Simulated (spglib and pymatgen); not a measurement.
# TlS structure problem

```
CELL_PARAMETERS angstrom
     -3.93182     3.93182     3.45614
      3.93182    -3.93182     3.45614
      3.93182     3.93182    -3.45614
ATOMIC_POSITIONS crystal
  Tl 0.25000 0.25000 0.00000
  Tl 0.75000 0.75000 0.00000
  Tl 0.25000 0.75000 0.50000
  Tl 0.75000 0.25000 0.50000
  S  0.67147 0.17147 0.84294
  S  0.32853 0.82853 0.15706
  S  0.17147 0.32853 0.50000
  S  0.82853 0.67147 0.50000
```

Question: Convert this structure to an XYZ file.

Answer: 
```xyz
8
Lattice="-3.9318 3.9318 3.4561 3.9318 -3.9318 3.4561 3.9318 3.9318 -3.4561" Properties=species:S:1:pos:R:3 pbc="T T T"
Tl     0.0000     0.0000     1.7281
Tl     0.0000     0.0000     5.1842
Tl     3.9318     0.0000     1.7281
Tl     0.0000     3.9318     1.7281
S      1.3484     5.2802     0.0000
S      2.5834    -1.3484     3.4561
S      2.5834     1.3484     0.0000
S      1.3484     2.5834     3.4561
```

Structure: Materials Project mp-322, relaxed with DFT. By spglib and pymatgen, symprec 0.01 Å.
